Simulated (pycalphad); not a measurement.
CALPHAD calculation (pycalphad, COST 507 light-alloy database (1999)), 1 atm. The data set is of 1999 and partly superseded. Phase fractions are per mole of atoms.

Question: Give the equilibrium state of Zr-21.9Sn (at.%) at 1277 °C.

Answer: 
```
T = 1550.00 K, P = 101325 Pa, N = 1 mol of atoms
G = -156248 J/mol, H = -15508 J/mol, S = 90.80 J/(mol K)  (SER reference)
chemical potentials (J/mol): Zr -104679, Sn -340155
phase             fraction      x(Zr)      x(Sn)
SNZR4               0.8914     0.8000     0.2000
SN3ZR5              0.1086     0.6250     0.3750
```

Question: Give the equilibrium state of Zr-21.9Sn (at.%) at 1502 °C.

Answer: BCC_A2, fraction 0.663, with 14.0 Sn at.%; SN3ZR5, fraction 0.337, with 37.5 Sn at.%.

Database names, with the compositions (at.%) that they take in these runs: SN3ZR5: Zr 62 Sn 38; SNZR4: Zr 80 Sn 20. BCC_A2 is bcc.
